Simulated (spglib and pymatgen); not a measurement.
The cell below is in an arbitrary setting: basis, origin, orientation and order of atoms are not standard.

```xyz
20
Lattice="4.1446 -10.1601 -0.7035 4.2579 -7.1802 4.2349 -5.4300 -2.3131 -5.2187" Properties=species:S:1:pos:R:3 pbc="T T T"
Gd     4.1851   -14.4088     0.2079
Gd     1.7045   -15.6046    -2.3832
Gd     2.1299    -8.8806     1.3023
Gd    -0.3507   -10.0764    -1.2888
O     -1.0937    -7.5563    -1.9589
O     -3.2110    -3.6615    -3.5713
O      4.2726    -9.4926     0.8322
O      0.7338    -5.4994    -0.9293
O      1.4109    -8.3040    -0.8230
O      2.2098    -4.1619     1.5993
O      2.7875   -13.6435    -1.7444
O      4.9280   -16.9289     0.8780
O      0.3078   -12.2394    -1.7925
O      3.5265   -12.2458     0.7116
O      2.7966   -10.8300    -1.6964
O     -1.8345    -9.0010    -4.4928
Pt    -0.1551    -7.1626    -0.1887
Pt     1.9172   -12.2426    -0.5404
Zn     4.6322   -11.0861     2.0689
Zn     2.5599    -6.0060     2.4206
```

Question: Find the space group, the conventional cell and the occupied Wyckoff positions.

Answer: Monoclinic, point group 2/m, Pearson symbol mP20; the primitive cell holds 20 atoms. Sites, in one of the equivalent choices of origin:

Space group P2₁/c (No. 14); a = 5.366 Å, b = 5.769 Å, c = 9.361 Å, α = 90.00°, β = 124.73°, γ = 90.00°

```json
[
 {"atom": "Gd", "site": "4e", "symmetry": "1", "x": "0.2286", "y": "0.4248", "z": "0.2507"},
 {"atom": "Zn", "site": "2d", "symmetry": "-1", "x": "0.5000", "y": "0.0000", "z": "0.5000"},
 {"atom": "Pt", "site": "2a", "symmetry": "-1", "x": "0.0000", "y": "0.0000", "z": "0.0000"},
 {"atom": "O", "site": "4e", "symmetry": "1", "x": "0.3650", "y": "0.0420", "z": "0.2481"},
 {"atom": "O", "site": "4e", "symmetry": "1", "x": "0.1231", "y": "0.1989", "z": "0.4413"},
 {"atom": "O", "site": "4e", "symmetry": "1", "x": "0.7463", "y": "0.1910", "z": "0.0561"}
]
```

Coordinates from mp-1212755 of the Materials Project (computed, not measured). By spglib and pymatgen, symprec 0.01 Å.
